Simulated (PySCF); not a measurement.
ClO3Re, SMILES [Cl][Re](=[O])(=[O])=[O] (connectivity only; charge and spin as stated), charge -1, multiplicity 2.

Coordinates come from a B3LYP-D3(BJ)/def2-SVPD optimisation. The spin state was assumed, not searched. The isomer is the one that the SMILES or the coordinates give; other isomers of the formula were not compared. The def2 effective core potentials stand for the cores of Re; spin–orbit coupling is left out.

All values below come from PBE/def2-SVPD run with PySCF.

The molecule is in vacuum. A positive occupied level means that this level leaves the electron formally unbound; only the finite basis holds it.

Question: Estimate the frontier levels, dipole moment and polarisability. (An estimate is asked for; the answer gives what the named calculation found.)

Answer: 
| Property | Result |
|---|---|
| α spin, highest occupied and lowest empty level | 0.26 and 1.29 eV |
| β spin, highest occupied and lowest empty level | -2.68 and 1.19 eV |
| dipole moment about the centre of nuclear charge | 0.88 D |
| mean static polarisability | 79.5 bohr³ (11.78 Å³) |
| polarisability, principal values | 67.0, 75.1, 96.3 bohr³ |
| ⟨S²⟩ | 0.752 (pure state 0.75) |
